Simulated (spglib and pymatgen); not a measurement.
The cell below is in an arbitrary setting: basis, origin, orientation and order of atoms are not standard.

```
CELL_PARAMETERS angstrom
      5.36399    -2.99998     2.59295
      2.07396    -3.74540     5.11531
     -1.03969    -3.95978     0.99066
ATOMIC_POSITIONS crystal
  Al 0.96966 0.05339 0.26566
  Al 0.30299 0.36498 0.28739
  Al 0.63633 0.74179 0.24392
  Pd 0.30299 0.87692 0.77545
  Pd 0.63633 0.22985 0.75586
```

**Question.** Reduce this cell to its standard setting and name the space group.

**Answer.** Trigonal, point group -3m, Pearson symbol hP5; the primitive cell holds 5 atoms. Sites, in one of the equivalent choices of origin:

Space group P-3m1 (No. 164); a = 4.2122 Å, b = 4.2122 Å, c = 5.1724 Å, α = 90.00°, β = 90.00°, γ = 120.00°

```csv
atom,site,symmetry,x,y,z
Al,1a,-3m.,0.0000,0.0000,0.0000
Al,2d,3m.,0.6667,0.3333,0.3551
Pd,2d,3m.,0.3333,0.6667,0.1569
```

The structure is the DFT-relaxed one (GGA, GGA+U or r2SCAN) of Materials Project entry mp-10901. Worked out with spglib and pymatgen to 0.01 Å.
